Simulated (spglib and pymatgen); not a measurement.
```xyz
20
Lattice="7.5917 0.0000 0.0000 0.0000 10.4579 0.0000 0.0000 0.0000 7.2090" Properties=species:S:1:pos:R:3 pbc="T T T"
K      3.2623     2.6145     0.1740
K      4.3294     7.8434     7.0350
K      0.5335     7.8434     3.7785
K      7.0582     2.6145     3.4305
Ca     0.0000     0.0000     0.0000
Ca     3.7958     0.0000     3.6045
Ca     3.7958     5.2290     3.6045
Ca     0.0000     5.2290     0.0000
Cl     1.5150     0.5613     2.2033
Cl     6.0767     9.8967     5.0057
Cl     2.2809     9.8967     5.8078
Cl     5.3108     0.5613     1.4012
Cl     5.3108     4.6677     1.4012
Cl     2.2809     5.7902     5.8078
Cl     6.0767     5.7902     5.0057
Cl     1.5150     4.6677     2.2033
Cl     4.0248     2.6145     4.3470
Cl     3.5669     7.8434     2.8620
Cl     7.3627     7.8434     0.7425
Cl     0.2290     2.6145     6.4665
```

Problem. Find the space group, the conventional cell and the occupied Wyckoff positions.

Solution. Orthorhombic, point group mmm, Pearson symbol oP20; the primitive cell holds 20 atoms. Sites, in one of the equivalent choices of origin:

Space group Pnma (No. 62); a = 7.592 Å, b = 10.458 Å, c = 7.209 Å, α = β = γ = 90.00°

```
atom  site  symmetry       x       y       z
----  ----  --------  ------  ------  ------
K       4c       .m.  0.4297  0.2500  0.0241
Ca      4a        -1  0.0000  0.0000  0.0000
Cl      8d         1  0.1996  0.0537  0.3056
Cl      4c       .m.  0.0302  0.2500  0.8970
```

The structure is the DFT-relaxed one (GGA, GGA+U or r2SCAN) of Materials Project entry mp-1211643. Worked out with spglib and pymatgen to 0.01 Å.
